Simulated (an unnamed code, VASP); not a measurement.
# Cross-check of Ta3N2Cl2 between VASP and the unnamed code

One calculation is typed for both programs; each brings its own data sets. How far apart do they land? Of the first pair: The structure shown is the start of the unnamed-code relaxation below; VASP solves that cell, so the two are compared at the walk's first step.

Program: the unnamed code. Level of theory: plane waves, with VASP 6.6.1 beside it; PBEsol. Results are calculated unless marked as measured.

### 1. Starting point

The cell holds 7 atoms: 2 Cl, 3 Ta and 2 N. Its edges and angles: a = 3.120 Å, b = 3.120 Å, c = 23.200 Å, α = 90.0°, β = 90.0°, γ = 120.0°. It derives from Ta3N2. Kind MXene sheet; termination Cl; lattice typed, then relaxed in the plane. Vacuum lies along c.

### 2. The unnamed code: relaxation, PBEsol

The unnamed code runs on its default PAW (the set named soft_2) files.

The two programs are compared at the cell with which this relaxation starts, whose forces are those of its first step.

input.yaml reads:

```yaml
crystal:
  lattice:
    - [3.12, 0.0, 0.0]
    - [-1.56, 2.7019992598, 0.0]
    - [0.0, 0.0, 23.2]
  atoms:
    - { symbol: Cl, position: [0.666666667, 0.333333333, 0.676724138] }
    - { symbol: Ta, position: [0.333333333, 0.666666667, 0.603448276], spin: -0.6 }
    - { symbol: "N", position: [0.0, 0.0, 0.551724138] }
    - { symbol: Ta, position: [0.666666667, 0.333333333, 0.5], spin: -0.6 }
    - { symbol: "N", position: [0.333333333, 0.666666667, 0.448275862] }
    - { symbol: Ta, position: [0.0, 0.0, 0.396551724], spin: -0.6 }
    - { symbol: Cl, position: [0.666666667, 0.333333333, 0.323275862] }
magnetization:
  spin_polarized: true
kpoints:
  mp_grid: { grid: [12, 12, 1] }
scf:
  occupations: { method: fermi_dirac, width: 0.05 }
  n_extra_bands: 8
hamiltonian:
  xc: pbesol
  pseudopotentials: { kind: paw }
output:
  forces: true
  write_potential: true
  volumetric_format: []
relax:
  f_tol: 0.03
  max_steps: 45
  cell: { fix: [c, alpha, beta] }
```

The run is started by

```bash
$ dft run input.yaml --threads 8 --pin off --max-ram 12288MiB --backend cpu --events-out ev --progress --plain --runs-dir out
```

Numbers of over 12 decimals in the logs are rounded to 6 here.

Log:

```text
scf.n_extra_bands = 8 over 32 filled bands (N_el = 63.0): the run solves 40 bands
Engine: dft, aarch64-unknown-linux-gnu
Pseudopotentials: kind: paw
Pseudopotential: Cl, paw, valence charge 7, recommended cutoff 420 eV (normal), Cl.paw
Pseudopotential: Ta, paw, valence charge 13, recommended cutoff 420 eV (normal), Ta.paw
Pseudopotential: N, paw, valence charge 5, recommended cutoff 420 eV (normal), N.paw
Functional definition: PBEsol
  exchange = pbesol_x
  correlation = pbesol_c
Crystal: 7 atoms, lattice volume = 195.582 Å³
Basis set: ecut = 420 eV, 3785 PW (Γ), exchange–correlation on 48×48×320 points (8 copies of the dense FFT grid, shifted against one another)
Bands: 40, of which v1, the nominal top of the filled ones, is band 32 counted from 1 (31 counted from 0)
Symmetry: 12 space group operations
Space group: P-3m1 (ITA 164), of the structure as read, at distance tolerance 5.8e-5 Å
Magnetic group: BNS 164.85 (UNI 1315), of the structure as read, at distance tolerance 5.8e-5 Å
k-points: 19 of 144
Non-local potential: Cl, projectors of the file, l = 0: 2, l = 1: 2, l = 2: 2
Non-local potential: Ta, projectors of the file, l = 0: 3, l = 1: 2, l = 2: 2, l = 3: 1
Non-local potential: N, projectors of the file, l = 0: 2, l = 1: 2, l = 2: 1
PAW form: soft (Blöchl's): semilocal exchange-correlation on the pseudo side does not see the compensation charge
PAW frozen core: Cl, regenerated for the run's functional, and the local potential with it (the file was generated under x = pbe(κ = 0.804, μ = 0.219515), c = pbe(β = 0.066725))
PAW frozen core: Ta, regenerated for the run's functional, and the local potential with it (the file was generated under x = pbe(κ = 0.804, μ = 0.219515), c = pbe(β = 0.066725))
PAW frozen core: N, regenerated for the run's functional, and the local potential with it (the file was generated under x = pbe(κ = 0.804, μ = 0.219515), c = pbe(β = 0.066725))
PAW one-centre angular grid: Cl, 110 points (default); XC on 64 Gauss nodes
PAW one-centre angular grid: Ta, 590 points (default); XC on 64 Gauss nodes
PAW one-centre angular grid: N, 110 points (default); XC on 64 Gauss nodes
Initial density: superposition of atomic densities (neutral atoms: chi_scale 0, normalization atom)
Starting moments: Σ|m| = 1.8 μB on 3 of 7 sites
Initial wavefunctions: pseudopotential atomic-orbital guess
Functional: x = pbesol(κ = 0.804, μ = 0.123457), c = pbesol(β = 0.046)
SCF iter   1: F=—  HF=-32309.029652 eV  |F-HF|=—  |Δ(HF+E_count)|=         —  Δρ=3.89e-2 (↑3.69e-2 ↓3.89e-2)  dr2=2.57e1  dr2_m=8.09e-2  M=-0.563 μB ∫|m|=0.643 μB  β_m=0.30  ethr=3.10e-3  ⟨swp⟩=9.5  Hψ=8180  notcnv=0
Mixer restart at iter 1: flushing history
preconditioner: auto → LDOS  [metal: Δε(μ)=0.011 eV  Ē_g=11.105 eV  σ=0.050 eV  W_gap=0.06  n_scr=16 (ndim 8)  ℏωp=16.6 eV  f_vac=0.515  D(μ)=2.44/eV (n_scr^D=10)]
spin=Collinear: LDOS preconditioning applied to the charge; magnetization (m = ρ↑ − ρ↓) channel mixes plain (no charge-response kernel on spin).
SCF iter   2: F=—  HF=-32306.340024 eV  |F-HF|=—  |Δ(HF+E_count)|=    2.69e0  Δρ=2.47e-2 (↑2.33e-2 ↓2.47e-2)  dr2=1.01e1  dr2_m=5.08e-2  M=-0.450 μB ∫|m|=0.524 μB  β_m=0.55  ethr=3.10e-3  ⟨swp⟩=3.4  Hψ=2933  notcnv=0  defer=51
SCF iter   3: F=—  HF=-32304.655607 eV  |F-HF|=—  |Δ(HF+E_count)|=    1.68e0  Δρ=3.93e-3 (↑3.85e-3 ↓3.93e-3)  dr2=4.53e-2  dr2_m=5.40e-3  M=-0.229 μB ∫|m|=0.262 μB  β_m=0.58  ethr=3.10e-3  ⟨swp⟩=4.3  Hψ=3356  notcnv=0  defer=48
SCF iter   4: F=—  HF=-32304.683821 eV  |F-HF|=—  |Δ(HF+E_count)|=         —  Δρ=2.38e-3 (↑1.97e-3 ↓2.38e-3)  dr2=5.88e-3  dr2_m=5.39e-3  M=-0.059 μB ∫|m|=0.089 μB  β_m=0.58  ethr=7.18e-5  ⟨swp⟩=3.7  Hψ=3815  notcnv=0  defer=49
SCF iter   5: F=—  HF=-32304.685533 eV  |F-HF|=—  |Δ(HF+E_count)|=   1.71e-3  Δρ=1.04e-3 (↑8.34e-4 ↓1.04e-3)  dr2=7.02e-4  dr2_m=1.26e-3  M=-0.031 μB ∫|m|=0.047 μB  β_m=0.76  ethr=9.34e-6  ⟨swp⟩=2.6  Hψ=2570  notcnv=0  defer=49
SCF iter   6: F=—  HF=-32304.686241 eV  |F-HF|=—  |Δ(HF+E_count)|=   7.08e-4  Δρ=2.18e-4 (↑2.18e-4 ↓1.37e-4)  dr2=1.03e-4  dr2_m=4.31e-5  M=-0.006 μB ∫|m|=0.011 μB  β_m=0.77  ethr=1.11e-6  ⟨swp⟩=2.8  Hψ=2975  notcnv=0  defer=49
SCF iter   7: F=—  HF=-32304.686238 eV  |F-HF|=—  |Δ(HF+E_count)|=   2.90e-6  Δρ=5.44e-5 (↑5.32e-5 ↓5.44e-5)  dr2=8.00e-6  dr2_m=4.35e-6  M=-0.002 μB ∫|m|=0.004 μB  β_m=0.87  ethr=1.64e-7  ⟨swp⟩=2.9  Hψ=2866  notcnv=0  defer=49
SCF iter   8: F=—  HF=-32304.686243 eV  |F-HF|=—  |Δ(HF+E_count)|=   5.49e-6  Δρ=1.13e-5 (↑9.71e-6 ↓1.13e-5)  dr2=3.82e-7  dr2_m=1.27e-7  M=-0.000 μB ∫|m|=0.000 μB  β_m=0.86  ethr=1.27e-8  ⟨swp⟩=2.9  Hψ=3037  notcnv=0  defer=49
SCF iter   9: F=—  HF=-32304.686244 eV  |F-HF|=—  |Δ(HF+E_count)|=   1.91e-7  Δρ=3.40e-6 (↑3.40e-6 ↓2.27e-6)  dr2=5.58e-8  dr2_m=7.09e-9  M=0.000 μB ∫|m|=0.000 μB  β_m=0.84  ethr=6.06e-10  ⟨swp⟩=2.5  Hψ=2871  notcnv=0  defer=49
[...]
SCF iter   2: F=—  HF=-32304.852535 eV  |F-HF|=—  |Δ(HF+E_count)|=   5.97e-4  Δρ=1.59e-5 (↑1.59e-5 ↓1.59e-5)  dr2=6.47e-8  dr2_m=1.84e-11  M=0.000 μB ∫|m|=0.000 μB  β_m=0.59  ethr=7.84e-10  ⟨swp⟩=3.6  Hψ=3281  notcnv=0
SCF iter   3: F=—  HF=-32304.852725 eV  |F-HF|=—  |Δ(HF+E_count)|=   1.90e-4  Δρ=3.30e-6 (↑3.30e-6 ↓3.30e-6)  dr2=3.62e-9  dr2_m=5.17e-12  M=0.000 μB ∫|m|=0.000 μB  β_m=0.67  ethr=1.03e-10  ⟨swp⟩=3.6  Hψ=2874  notcnv=0
SCF iter   4: F=—  HF=-32304.852726 eV  |F-HF|=—  |Δ(HF+E_count)|=   1.22e-6  Δρ=1.44e-7 (↑1.44e-7 ↓1.43e-7)  dr2=1.26e-9  dr2_m=1.06e-12  M=0.000 μB ∫|m|=0.000 μB  β_m=0.80  ethr=5.74e-12  ⟨swp⟩=4.1  Hψ=3597  notcnv=0
SCF iter   5: F=—  HF=-32304.852726 eV  |F-HF|=—  |Δ(HF+E_count)|=   8.26e-8  Δρ=6.92e-8 (↑6.16e-8 ↓6.92e-8)  dr2=1.54e-10  dr2_m=3.03e-13  M=0.000 μB ∫|m|=0.000 μB  β_m=0.88  ethr=2.00e-12  ⟨swp⟩=2.4  Hψ=2094  notcnv=0
SCF iter   6: F=-32304.852726 eV  HF=-32304.852726 eV  |F-HF|=3.64e-12  |Δ(HF+E_count)|=  2.26e-10  Δρ=2.82e-8 (↑2.80e-8 ↓2.82e-8)  dr2=1.09e-11  dr2_m=1.52e-14  M=0.000 μB ∫|m|=0.000 μB  ethr=1.00e-12  ⟨swp⟩=9.6  Hψ=9370  notcnv=0
the starting moments were not kept: the SCF closed with an absolute magnetisation of 5.6e-7 μB, where they sum to 1.8 μB in size (3 sites). That is at most 0.1 of that sum. Measured as dr2_m measures the in/out step, that magnetisation stands 2.1e-14 eV from none, at or under the dr2_threshold of 7.0e-11 eV: it is no larger than a step whose dr2_m would equal this threshold.
SCF 5 converged in 6 iterations: F = -32304.852726 eV  dr2 = 1.09e-11
relax step   5: F+E_penalty+E_count = -32304.85272602 eV  Δ(F+E_penalty+E_count) = -1.126e-3 eV  max|allowed force component| = 1.868e-2 eV/Å  Δτ_max = 0.0000 Å  P = +0.024 GPa  Ω = 196.983 Å³  fix = [c, alpha, beta]  reactions: c +0.029 GPa  stress off target by 2.09e-2 GPa on what of the cell is left free  SCF on the basis re-selected at this cell (its energy is not comparable with the rows above)  (6 SCF iters)
basis re-selected at this cell: Δ(F+E_penalty+E_count) = -1.126e-3 eV, ΔP = +0.008 GPa vs the last step (what re-selecting the basis moved, of the pressure what is left beyond the Pulay correction that the steps carried, after the strain that the cell walked since its last selection, with what the two solves' SCF thresholds leave and, on support functions, any second-order correction that the steps lacked; it is no m [...]
WARN: The output density's exchange-correlation potential varies sharply where the density is thin. Do not read a vacuum level from v_tot or v_xc, or from such a field of the output density. On a cell that repeats whose density bears no net charge and no dipole along the vacuum's axis use v_es (v_loc + v_h of the components); under efield.dipole_correction with no amplitude use v_es + v_field, which holds any externa [...]
SCF converged after 6 iterations
Magnetization: 0.0000 μB (31.5000 up, 31.5000 down)
Absolute magnetization: 0.0000 μB (∫|ρ↑−ρ↓|, with the PAW one-centre terms)
Spin contamination: 0.0000 ħ² per cell (⟨S²⟩ above its minimum at these occupations)
Per-site moments (μB) at R_I (Å): [(1.2680964385644045e-8, 1.056439), (1.0276349305117296e-7, 0.902168), (-8.815895895980378e-9, 0.893703), (-1.9063173065555594e-8, 0.893703), (-8.815895913314322e-9, 0.893703), (1.0276349308741009e-7, 0.902168), (1.2680964572860249e-8, 1.056439)]
Free energy (F): -32304.852726 eV
Harris-Foulkes:  -32304.852726 eV  (|F-HF|=3.64e-12)
Internal energy: -32304.822649 eV  (E = F + TS)
E sigma→0 (E₀):  -32304.837687 eV
Entropy (-TS):   -0.030077 eV (-4.297 meV/atom)
Fermi energy:    6.170732 eV
--- Per-component energies (eV) ---
  E_band       = -983.950218
  E_kinetic    = 1696.444528
  E_local      = -63050.032025  (includes V_loc(G=0)·N_el)
  E_nonlocal   = 201.619176
  E_hartree    = 30780.778184
  E_xc         = -986.795921
  E_vxc        = -1012.740003  (∫ρ·V_xc dr)
  E_paw        = -26347.728255  (= ΣΔE_a)
  E_vpaw       = -380.798720  (= ΣTr[D̂ρ^β])
  E_aug_tail   = 0.000821  (compensation charges beyond the density's cutoff)
  E_ewald      = 25400.036841
  E_core_change = 0.854001  (= ΣΔE_core)
  E_smearing   = -0.030077  (= −TS)
  E_closure    = 0.000000  (closes the sum)
  Σ components = -32304.852726   (vs F -32304.852726, Δ=0.00e0)
--- Forces (eV/Å), atoms counted from 1 ---
  atom   1  Cl    -0.00000000     0.00000000    -0.00379191
  atom   2  Ta     0.00000000     0.00000000     0.01867697
  atom   3  N     -0.00000000    -0.00000000    -0.00902170
  atom   4  Ta     0.00000000    -0.00000000    -0.00000000
  atom   5  N      0.00000000     0.00000000     0.00902170
  atom   6  Ta     0.00000000    -0.00000000    -0.01867697
  atom   7  Cl     0.00000000    -0.00000000     0.00379191
  max |Σ_I F_I| component: 9.25e-18 eV/Å
--- Stress (GPa, compression-positive) ---
        0.020914       0.000000      -0.000000
        0.000000       0.020914      -0.000000
       -0.000000      -0.000000       0.029110
  P = ⅓ Tr σ = 0.0236 GPa (0.236 kbar)
--- Band table (eV; the first three rows and the last of 38) ---
  k-point 0 ↑: bands = [... 28 lower, 4.2837, 4.2843, 4.2843, 5.2743, 6.0060, 6.0060, 6.3748, 6.7576, ... 4 higher]
  k-point 1 ↑: bands = [... 28 lower, 3.9279, 4.4741, 4.5140, 5.5459, 5.6280, 6.1572, 6.7726, 6.9041, ... 4 higher]
  k-point 2 ↑: bands = [... 28 lower, 3.1920, 4.8862, 5.0699, 5.1185, 5.8408, 6.5394, 6.9430, 7.2669, ... 4 higher]
  k-point 18 ↓: bands = [... 28 lower, 5.0107, 5.3971, 5.3971, 6.1441, 6.8124, 6.8124, 8.2055, 8.7265, ... 4 higher]
--- Relaxed structure (4 steps of the walk, 4 accepted, 1 SCFs on fresh bases) ---
  F+E_penalty+E_count = -32304.85272602 eV   max|allowed force component| = 1.868e-2 eV/Å   (the final SCF, on the basis selected at the relaxed cell)
  cell:  # Å, volume = 196.9829 Å³
    - [3.131157, 0.0, 0.0]
    - [-1.565579, 2.711662, 0.0]
    - [0.0, 0.0, 23.2]
  atoms:
    - { symbol: Cl, position: [0.666667, 0.333333, 0.682723] }
    - { symbol: Ta, position: [0.333333, 0.666667, 0.604529] }
    - { symbol: N, position: [1.2084060123489919e-17, -2.907726968487032e-17, 0.551470] }
    - { symbol: Ta, position: [0.666667, 0.333333, 0.5] }
    - { symbol: N, position: [0.333333, 0.666667, 0.448530] }
    - { symbol: Ta, position: [1.2084060123489879e-17, -2.90772696848704e-17, 0.395471] }
    - { symbol: Cl, position: [0.666667, 0.333333, 0.317277] }
```

Elapsed: 30 s, on 8 threads of Arm Neoverse N1, shared host; peak memory 0.92 GiB.

(Part 1 of 2 ends here.)

[Lines on the potential files, build, host, timing and source positions are cut from VASP's logs without a mark.]

[Logs are printed without paths, hosts, clocks, repeated set-up lines and the standing remarks that a program may print on its own settings, such as how far it seeks lower states.]

[Hosts, paths, dates, database ids (printed as entryN), source tags and the programs' standing remarks are cut or masked in the printed files.]

[VASP runs that did not converge can be left out without a line of their own.]
